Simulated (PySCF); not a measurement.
Precursor series Zr Cl-OH. Isolated molecules, 0 K electronic values unless said otherwise. One relaxed conformer stands for each flexible species; it need not be the lowest.

All values below come from PBE-D3(BJ)/def2-TZVP // PBE-D3(BJ)/def2-SVP (PySCF). All candidates: neutral, multiplicity 1. 

```json
{
 "HOMO–LUMO gap": "6.13 eV",
 "LUMO": "-0.64 eV",
 "HOMO": "-6.77 eV"
}
```

Problem. Name which member has these values.
(A) [Zr(Cl)4]
(B) [Zr(Cl)(OH)3]
(C) [Zr(OH)4]
(D) [Zr(Cl)2(OH)2]

Solution. C, [Zr(OH)4]. The others give [Zr(Cl)4]: 4.79 eV, -3.55 eV, -8.34 eV; [Zr(Cl)(OH)3]: 5.99 eV, -1.11 eV, -7.10 eV; [Zr(Cl)2(OH)2]: 5.35 eV, -2.17 eV, -7.52 eV
